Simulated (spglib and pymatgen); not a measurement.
Space group P2₁/m (No. 11); a = 10.9572 Å, b = 4.1349 Å, c = 11.4875 Å, α = γ = 90.00°, β = 104.85°

```
atom  site  symmetry       x       y       z
----  ----  --------  ------  ------  ------
Yb      2e         m  0.3268  0.2500  0.4145
Yb      2e         m  0.0502  0.2500  0.6498
Pr      2e         m  0.5277  0.7500  0.1801
Dy      2e         m  0.1693  0.7500  0.0337
S       2e         m  0.3713  0.2500  0.0336
S       2e         m  0.5980  0.2500  0.3811
S       2e         m  0.0992  0.2500  0.4311
S       2e         m  0.3028  0.7500  0.2604
S       2e         m  0.0518  0.2500  0.8975
S       2e         m  0.7247  0.2500  0.2694
```

Task: Decompose the zone-centre vibrations into irreducible representations and say which are IR or Raman active.

Result: Point group 2/m, 20 atoms in the primitive cell, 60 modes. Γ = 20Ag + 10Bg + 10Au + 20Bu. Acoustic: Au + 2Bu. IR active: 9Au + 18Bu. Raman active: 20Ag + 10Bg. Silent: none. (Labels as in phonopy's character tables, standard setting.)

The structure is the DFT-relaxed one (GGA, GGA+U or r2SCAN) of Materials Project entry mp-561096. By spglib and pymatgen, symprec 0.01 Å.
